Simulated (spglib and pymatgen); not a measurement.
```
CELL_PARAMETERS angstrom
      4.32205     0.00000     0.00000
     -2.16102     3.74301     0.00000
      0.00000     0.00000     7.15951
ATOMIC_POSITIONS crystal
  Ho 0.33333 0.66667 0.73049
  Ho 0.33333 0.66667 0.26186
  Ga 0.66667 0.33333 0.47781
  Ga 0.66667 0.33333 0.04455
  Ga 0.00000 0.00000 0.94968
  Cu 0.00000 0.00000 0.53562
```

**Question.** Give the reciprocal lattice vectors (with 2π) and the volume of the Brillouin zone.

**Answer.** rows in 1/Å:
```
1.4538  0.8393  0.0000
0.0000  1.6786  0.0000
0.0000  0.0000  0.8776
```

Zone volume 2.142 Å⁻³.

**Question.** Reduce the Γ-centred 12×12×6 Monkhorst–Pack mesh by symmetry and time reversal: how many points are left?

**Answer.** 100 of 864.

The structure is the DFT-relaxed one (GGA, GGA+U or r2SCAN) of Materials Project entry mp-1224004. (spglib and pymatgen; tolerance 0.01 Å.)
